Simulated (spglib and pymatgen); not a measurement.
Lu6Co2Sn in Immm

Space group Immm (No. 71); a = 9.1600 Å, b = 9.3666 Å, c = 9.6040 Å, α = β = γ = 90.00°

```json
[
 {"atom": "Lu", "site": "8l", "symmetry": "m..", "x": "0.0000", "y": "0.2889", "z": "0.2636"},
 {"atom": "Lu", "site": "8n", "symmetry": "..m", "x": "0.2159", "y": "0.1837", "z": "0.0000"},
 {"atom": "Lu", "site": "8m", "symmetry": ".m.", "x": "0.1877", "y": "0.0000", "z": "0.3256"},
 {"atom": "Co", "site": "4h", "symmetry": "m2m", "x": "0.0000", "y": "0.1564", "z": "0.5000"},
 {"atom": "Co", "site": "4i", "symmetry": "mm2", "x": "0.0000", "y": "0.0000", "z": "0.1144"},
 {"atom": "Sn", "site": "2d", "symmetry": "mmm", "x": "0.0000", "y": "0.5000", "z": "0.0000"},
 {"atom": "Sn", "site": "2b", "symmetry": "mmm", "x": "0.5000", "y": "0.0000", "z": "0.0000"}
]
```

Q: Expand the sites to the full conventional cell.

A: 36 atoms, in fractional coordinates:

```csv
atom,x,y,z
Lu,0.0000,0.2889,0.2636
Lu,0.0000,0.2889,0.7364
Lu,0.0000,0.7111,0.2636
Lu,0.0000,0.7111,0.7364
Lu,0.5000,0.2111,0.2364
Lu,0.5000,0.2111,0.7636
Lu,0.5000,0.7889,0.2364
Lu,0.5000,0.7889,0.7636
Lu,0.2159,0.1837,0.0000
Lu,0.2159,0.8163,0.0000
Lu,0.2841,0.3163,0.5000
Lu,0.2841,0.6837,0.5000
Lu,0.7159,0.3163,0.5000
Lu,0.7159,0.6837,0.5000
Lu,0.7841,0.1837,0.0000
Lu,0.7841,0.8163,0.0000
Lu,0.1877,0.0000,0.3256
Lu,0.1877,0.0000,0.6744
Lu,0.3123,0.5000,0.1744
Lu,0.3123,0.5000,0.8256
Lu,0.6877,0.5000,0.1744
Lu,0.6877,0.5000,0.8256
Lu,0.8123,0.0000,0.3256
Lu,0.8123,0.0000,0.6744
Co,0.0000,0.1564,0.5000
Co,0.0000,0.8436,0.5000
Co,0.5000,0.3436,0.0000
Co,0.5000,0.6564,0.0000
Co,0.0000,0.0000,0.1144
Co,0.0000,0.0000,0.8856
Co,0.5000,0.5000,0.3856
Co,0.5000,0.5000,0.6144
Sn,0.0000,0.5000,0.0000
Sn,0.5000,0.0000,0.5000
Sn,0.0000,0.5000,0.5000
Sn,0.5000,0.0000,0.0000
```

Coordinates from mp-1210568 of the Materials Project (computed, not measured). Analysis: spglib and pymatgen, 0.01 Å.
